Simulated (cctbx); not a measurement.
# Accept or mend?

Cell a = 3.5170 Å, b = 6.4029 Å, c = 6.8620 Å, α = 77.56°, β = 88.88°, γ = 74.64°; space group P-1 (no. 2). The compound is Mn2NiS4.

The data are simulated with cctbx, not measured: Mo Kα, λ = 0.71073 Å, to d = 0.75 Å, 95 % of the full sphere, strongest reflection 5000 counts, noise from counting, a 4 % proportional error and a noise floor of 2 counts (s.d.); no absorption, and some extinction, which the refinements don't model.

An anisotropic refinement with weights 1/σ² prints:

```text
Rint 0.031, 137 unique reflections to 1.31 A
cycle     R1     wR2    GooF  max shift (A)
   1  0.0370  0.0908   1.758   0.00733
   2  0.0210  0.0500   0.969   0.00007
final R1 0.0210 wR2 0.0500 GooF 0.969  parameters 33  data/parameter 4.2
atom        x        y        z      Ueq    occ   su(xyz)  su(Uiso or U11)
Ni1    0.00000  0.50000  0.00000   0.0059  1.000  0.00000  0.0015
Mn1    0.22400  0.04162  0.73254   0.0044  1.000  0.00038  0.0015
S1     0.85248  0.81947  0.68008   0.0232  1.000  0.00085  0.0023
S2     0.35984  0.74682  0.13707   0.0086  1.000  0.00068  0.0023
difference map: max 0.33 min -0.38 rms 0.10
Q1    0.0694  0.2166  0.0478    2    0.34  1.72 A from Ni1
Q2    0.9706  0.2356  0.7348    2    0.30  1.33 A from Mn1
Q3    0.4247  0.3024  0.0484    2    0.28  1.52 A from S2
Q4    0.2523  0.4847  0.2028    2    0.27  1.64 A from Ni1
Q5    0.2077  0.4752  0.6098    2    0.25  2.29 A from S2
Q6    0.3787  0.3648  0.7122    2    0.22  1.34 A from S2
```

**Question.** Can this result stand? If not, what is the likely fault?

Mend it. The fault: data cut at low resolution. Against the right model at the same level, R1 goes from 0.0268 to 0.0210 and GooF from 0.95 to 0.97. The atoms are right, but there are too few data for the parameters: R1 flatters and the s.u.s grow. Data per parameter fall from 21.9 to 4.2.

The compound is Mn2NiS4. The right model at the same level gives:

```text
Rint 0.039, 722 unique reflections to 0.75 A
cycle     R1     wR2    GooF  max shift (A)
   1  0.0621  0.1511   2.171   0.00340
   2  0.0268  0.0660   0.948   0.00000
final R1 0.0268 wR2 0.0660 GooF 0.948  parameters 33  data/parameter 21.9
atom        x        y        z      Ueq    occ   su(xyz)  su(Uiso or U11)
Ni1    0.00000  0.50000  0.00000   0.0069  1.000  0.00000  0.0003
Mn1    0.22477  0.04137  0.73259   0.0060  1.000  0.00015  0.0002
S1     0.85364  0.81945  0.68091   0.0245  1.000  0.00035  0.0006
S2     0.36091  0.74696  0.13704   0.0100  1.000  0.00024  0.0004
difference map: max 0.78 min -0.80 rms 0.19
Q1    0.5157  0.3044  0.0457    2    0.80  1.40 A from S2
Q2    0.0825  0.7351  0.1868    2    0.70  1.05 A from S2
Q3    0.1623  0.5447  0.3934    2    0.67  2.17 A from S2
Q4    0.3724  0.7587  0.6618    2    0.64  1.77 A from S1
Q5    0.0337  0.0989  0.4988    2    0.56  1.33 A from S1
Q6    0.4507  0.5016  0.1772    2    0.55  1.48 A from S2
```

Isotropic U is held between 0.0001 and 1 Å² by the program, and listed peak heights are interpolated, so they can pass the grid's maximum.

The model was made for the exercise: a known structure type with other elements put in, its volume estimated, not relaxed; displacement parameters are assumed.

What the underlying runs cost (cctbx, Mn2NiS4), all on 1 thread of Arm Neoverse N1, shared host:

| run | wall time |
| --- | --- |
| refinement | 0.63 s |
| refinement (altered settings) | 0.65 s |

[Middle refinement cycles are left out of these outputs.]

[Logs are printed without paths, hosts, clocks, repeated set-up lines and the standing remarks that a program may print on its own settings, such as how far it seeks lower states.]
